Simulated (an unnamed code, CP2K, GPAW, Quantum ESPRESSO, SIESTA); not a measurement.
# One structure in several programs: Y3GaC (P1, 5 atoms in the cell)

Self-consistent single point.

```yaml
crystal:
  lattice:
    - [4.85429, 0.00000, 0.00000]
    - [0.00000, 4.85429, 0.00000]
    - [0.00000, 0.00000, 4.85429]
  atoms:
    - { symbol: Y, position: [0.50274, 0.00490, 0.49790] }
    - { symbol: Y, position: [0.98793, 0.48695, 0.48296] }
    - { symbol: Y, position: [0.49018, 0.51119, 0.99432] }
    - { symbol: Ga, position: [0.00719, 0.98888, 0.01036] }
    - { symbol: C, position: [0.51197, 0.50809, 0.51446] }
```

Shared settings, as the unnamed code writes them: kpoints.mp_grid.grid = 4 4 4; scf.occupations.method = fermi_dirac; scf.occupations.width = 0.1 eV. Potentials and cutoffs stand in the table.

```
code                                                                                                                                 model  pressure (GPa)  largest force (eV/Å)       cutoff
----------------  ------------------------------------------------------------------------------------------------------------------------  --------------  --------------------  -----------
GPAW                                                                         LDA (Perdew-Wang 92), GPAW PAW datasets LDA (gpaw-data 1.0.1)               –                 0.736       950 eV
unnamed                                                                                                LDA (PW92), PAW files made with PBE           -4.42                 0.753       420 eV
Quantum ESPRESSO                                                                       LDA (PZ), GBRV 1.5 ultrasoft (LDA) pseudopotentials           -4.44                 0.755        50 Ry
SIESTA            LDA PW92, numerical atomic orbitals DZP, PseudoDojo LDA standard norm-conserving potentials (rewritten from UPF to PSML)           -3.56                 0.823  grid 350 Ry
CP2K                                                  LDA (Pade form), GPW, DZVP-MOLOPT-SR-GTH basis, GTH-PADE potentials (GTH_POTENTIALS)           -4.71                 0.737  grid 600 Ry
```

Size of the force on each atom (eV/Å): Sizes of forces hide their directions.

```tsv
code	Y1	Y2	Y3	Ga4	C5
GPAW	0.282	0.736	0.170	0.130	0.641
unnamed code	0.281	0.753	0.189	0.129	0.666
Quantum ESPRESSO	0.281	0.755	0.190	0.129	0.667
SIESTA	0.270	0.823	0.251	0.126	0.756
CP2K	0.288	0.737	0.164	0.128	0.642
```

A dash marks a value that a program does not give, or that is left out as unsure.

The spread over the programs that give each value: pressure within 1.15 GPa; largest force within 0.087 eV/Å.

SIESTA and CP2K use small atom-centred bases, whose incompleteness enters pressures, forces and empty levels differently from a plane-wave cutoff. The unnamed code's pressure is given at a fixed set of plane waves, as the other plane-wave codes print theirs; with its correction for the finite basis it is -4.38 GPa. The pressure of GPAW is left out: its cutoff lies under the one at which its stress was checked. The same LDA comes in different parametrisations, which differ slightly. In the force vectors, SIESTA (by 0.093) lies more than 0.08 eV/Å from the median of the plane-wave programs.

The starting cell comes from a database of computed structures (which also holds hypothetical and non-ambient phases and stackings), without a prior relaxation at this level. Its atoms were displaced at random from the sites of space group no. 221.

Keys are those of the unnamed code.
